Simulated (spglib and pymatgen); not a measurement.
This cell was written in a non-standard basis with a shifted origin.

```xyz
12
Lattice="7.1317 -8.2958 -4.1747 1.3475 -11.6311 -0.1032 -7.1037 14.2163 1.5540" Properties=species:S:1:pos:R:3 pbc="T T T"
Cu     0.8056    -0.5616    -2.3131
Cu    -2.0864    -2.2293    -0.2773
Eu     2.9114    -8.5036    -2.0722
F     -0.3410    -2.7016    -0.8177
F     -1.8345     5.6931    -0.8800
F      1.9480    -4.3190    -1.1349
F     -3.7321     1.4528     0.4610
F      0.9985    -8.0485    -0.7217
F     -3.7402     7.7369     0.6602
F      5.2997   -14.8040    -2.7184
F      0.6310     1.0313    -1.3162
Na    -1.3281     1.4598     0.0668
```

Find the space group, the conventional cell and the occupied Wyckoff positions.

Tetragonal, point group 422, Pearson symbol tI24; the primitive cell holds 12 atoms. Sites, in one of the equivalent choices of origin:

Space group I422 (No. 97); a = b = 5.5298 Å, c = 10.3213 Å, α = β = γ = 90.00°

| atom | site | symmetry | x | y | z |
|---|---|---|---|---|---|
| Na | 2b | 422 | 0.0000 | 0.0000 | 0.5000 |
| Eu | 2a | 422 | 0.0000 | 0.0000 | 0.0000 |
| Cu | 4d | 2.22 | 0.0000 | 0.5000 | 0.2500 |
| F | 16k | 1 | 0.1713 | 0.3207 | 0.1244 |

The structure is the DFT-relaxed one (GGA, GGA+U or r2SCAN) of Materials Project entry mp-1210237. Analysis: spglib and pymatgen, 0.01 Å.
